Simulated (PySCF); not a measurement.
Gas-phase reaction: 2 WO2Cl2 + 2 Cl2 → 2 WOCl4 + O2

Energies from PySCF, thermal terms from the rigid-rotor harmonic-oscillator model, ideal gas at 1 bar. † marks an energy on the PBE0/def2-TZVP geometry and frequencies; other levels use their own. MP2 freezes the core. Open shells (unrestricted): O2 (multiplicity 3); the rest are closed-shell singlets. W: scalar-relativistic def2 core potential, no spin-orbit coupling. MP2 isn't extrapolated to the basis-set limit; its ΔH°(298 K) is 32.5 kJ in def2-SVP and 65.3 kJ in def2-TZVPP. The harmonic model lacks anharmonicity and excited electronic states, which grow with temperature; levels with a mode under 35 cm⁻¹ are left out. Soft modes under 120 cm⁻¹ make the harmonic entropy rough for WO2Cl2, WOCl4.

```tsv
level	ΔE electronic, kJ	ΔH°(298 K), kJ	ΔS°(298 K), J/K	ΔG°(600 K), kJ
MP2/def2-TZVPP†	62	65	-151	154
PBE/def2-TZVP†	27	31	-151	119
PBE0/def2-SVP†	-58	-55	-151	34
PBE0/def2-TZVP	10	13	-151	102
r2SCAN/def2-TZVP†	-21	-18	-151	71
```
ΔH° is lowest at PBE0/def2-SVP† and highest at MP2/def2-TZVPP†. No reference value is set beside these.
